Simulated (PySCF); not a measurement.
Gas-phase reaction: GaF + 2 H + Cl2 = GaH2Cl + ClF

Energies from PySCF, thermal terms from the rigid-rotor harmonic-oscillator model, ideal gas at 1 bar. † marks an energy on the PBE0/def2-TZVP geometry and frequencies; other levels use their own. CCSD(T) freezes the core. 6-31G* has spherical d functions here. Open shells (unrestricted): H (multiplicity 2); the rest are closed-shell singlets. B3LYP is the form with VWN-RPA correlation. Ga: all electrons, no relativistic terms. GaH2Cl: computed as isolated molecules; such fragments, hydroxides, amides, oligomers or adducts are transient or little studied in the gas. CCSD(T) isn't extrapolated to the basis-set limit.

```json
[
 {"level": "B3LYP/6-31G*", "ΔH°(298 K), kJ": "…"},
 {"level": "CCSD(T)/def2-TZVPP†", "ΔH°(298 K), kJ": "…"},
 {"level": "PBE/def2-TZVP†", "ΔH°(298 K), kJ": "…"},
 {"level": "PBE0/def2-QZVP†", "ΔH°(298 K), kJ": "-318"},
 {"level": "PBE0/def2-SVP†", "ΔH°(298 K), kJ": "-327"},
 {"level": "r2SCAN/def2-TZVP†", "ΔH°(298 K), kJ": "-336"},
 {"level": "LDA/def2-TZVP†", "ΔH°(298 K), kJ": "…"},
 {"level": "ωB97M-V/def2-TZVP†", "ΔH°(298 K), kJ": "-328"},
 {"level": "ωB97X-V/def2-TZVP†", "ΔH°(298 K), kJ": "-341"}
]
```

### Question
Complete the blanks.

### Answer

- B3LYP/6-31G*, ΔH°(298 K), kJ: -318
- CCSD(T)/def2-TZVPP†, ΔH°(298 K), kJ: -339
- PBE/def2-TZVP†, ΔH°(298 K), kJ: -305
- LDA/def2-TZVP†, ΔH°(298 K), kJ: -371
